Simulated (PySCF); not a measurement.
Gas-phase reaction: 3 N2 + 2 c-Si3H6 → 2 SiH2(NH2)2 + 2 Si2N

Energies from PySCF, thermal terms from the rigid-rotor harmonic-oscillator model, ideal gas at 1 bar. † marks an energy on the PBE0/def2-TZVP geometry and frequencies; other levels use their own. Open shells (unrestricted): Si2N (multiplicity 2); the rest are closed-shell singlets. Spin-orbit splitting is ignored; it lowers the true energy and changes the entropy of Si2N. c-Si3H6, SiH2(NH2)2: computed as isolated molecules; such fragments, hydroxides, amides, oligomers or adducts are transient or little studied in the gas.

PBE0/def2-TZVP gives ΔH°(298 K) = -19 kJ.

Question: What do PBE0/def2-SVP†, r2SCAN/def2-TZVP†, PBE0/def2-QZVP† give?

Answer: PBE0/def2-SVP†: 37 kJ; r2SCAN/def2-TZVP†: -34 kJ; PBE0/def2-QZVP†: -54 kJ. For scale, ΔH°(298 K) is -19 kJ at this level, -57 kJ at ωB97M-V/def2-TZVP†, and runs from -733 to 55 kJ over the 14 levels computed († marks an energy on the PBE0/def2-TZVP geometry).
